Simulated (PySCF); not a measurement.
Ga(H)(Et)(OH) (C2H7GaO), SMILES C[CH2][GaH][OH]. Geometry: PBE-D3(BJ)/def2-SVP. The structure was generated by enumeration; whether it is a known compound was not checked. Other conformers were not sampled.

### Question
Give the equilibrium geometry at PBE-D3(BJ)/def2-SVP (PySCF confirms it by a frequency run) as bond lengths and angles, and its point group. (The exact figures need the calculation; the answer reports its results.)

### Answer
One answer among several that fit: point group Cs.
Atoms: Ga1 H2 C3 C4 H5 H6 H7 H8 H9 O10 H11. Bonds (Å): Ga1–H2 1.573, Ga1–C3 1.988, Ga1–O10 1.814, C3–C4 1.533, C3–H5 1.112, C3–H6 1.112, C4–H7 1.110, C4–H8 1.110, C4–H9 1.111, O10–H11 0.975. Angles (°): H2–Ga1–C3 131.1, H2–Ga1–O10 111.6, C3–Ga1–O10 117.2, Ga1–C3–C4 114.5, Ga1–C3–H5 107.1, Ga1–C3–H6 107.1, C4–C3–H5 111.3, C4–C3–H6 111.3, H5–C3–H6 105.1, C3–C4–H7 111.9, C3–C4–H8 111.9, C3–C4–H9 112.2, H7–C4–H8 107.0, H7–C4–H9 106.7, H8–C4–H9 106.7, Ga1–O10–H11 112.1.
